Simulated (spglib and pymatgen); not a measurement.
This cell was written in a non-standard basis with a shifted origin.

```
CELL_PARAMETERS angstrom
     -7.30446     0.00000     0.00000
      0.00000     0.00000     4.35677
      3.65223     6.32585     4.35677
ATOMIC_POSITIONS crystal
  Ge 0.86648 0.21421 0.37211
  Ge 0.53315 0.38088 0.70545
  Ge 0.19982 0.54755 0.03878
  Li 0.53315 0.11284 0.47349
  Li 0.30119 0.88088 0.70545
  Li 0.76511 0.64892 0.93741
  Nd 0.11463 0.79940 0.28693
  Nd 0.53315 0.96236 0.12397
  Nd 0.95167 0.38088 0.70545
```

Problem. Determine the space group and list the independent atoms.

Solution. Hexagonal, point group -6m2, Pearson symbol hP9; the primitive cell holds 9 atoms. Sites, in one of the equivalent choices of origin:

Space group P-62m (No. 189); a = b = 7.304 Å, c = 4.357 Å, α = β = 90.00°, γ = 120.00°

| atom | site | symmetry | x | y | z |
|---|---|---|---|---|---|
| Li | 3g | m2m | 0.7680 | 0.7680 | 0.5000 |
| Nd | 3f | m2m | 0.0000 | 0.5815 | 0.0000 |
| Ge | 2d | -6.. | 0.3333 | 0.6667 | 0.5000 |
| Ge | 1a | -62m | 0.0000 | 0.0000 | 0.0000 |

Structure: Materials Project mp-15821, relaxed with DFT. Analysis: spglib and pymatgen, 0.01 Å.
